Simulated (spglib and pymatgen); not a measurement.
Space group P6₃/mmc (No. 194); a = 4.664 Å, b = 4.664 Å, c = 8.477 Å, α = 90.00°, β = 90.00°, γ = 120.00°

| atom | site | symmetry | x | y | z |
|---|---|---|---|---|---|
| Mg | 2b | -6m2 | 0.0000 | 0.0000 | 0.2500 |
| Mg | 4f | 3m. | 0.6667 | 0.3333 | 0.0774 |
| Au | 2c | -6m2 | 0.3333 | 0.6667 | 0.2500 |

Decompose the zone-centre vibrations into irreducible representations and say which are IR or Raman active.

Point group 6/mmm, 8 atoms in the primitive cell, 24 modes. Γ = A1g + 3B1g + E1g + 3E2g + 3A2u + B2u + 3E1u + E2u. Acoustic: A2u + E1u. IR active: 2A2u + 2E1u. Raman active: A1g + E1g + 3E2g. Silent: 3B1g + B2u + E2u. (Labels as in phonopy's character tables, standard setting.)

State what symmetry allows for the dielectric, piezoelectric and elastic tensors.


- Point group = 6/mmm
- Centre of inversion = yes
- Chiral (Sohncke) group = no
- Spontaneous polarisation = forbidden
- Dielectric tensor = 2 independent; non-zero ε11, ε22, ε33
- Piezoelectric tensor = all zero
- Elastic tensor = 5 independent; non-zero C11, C12, C13, C22, C23, C33, C44, C55, C66

(Cartesian frame: a along x, b in the xy plane; Voigt indices.)

Coordinates from mp-1078964 of the Materials Project (computed, not measured). Worked out with spglib and pymatgen to 0.01 Å.
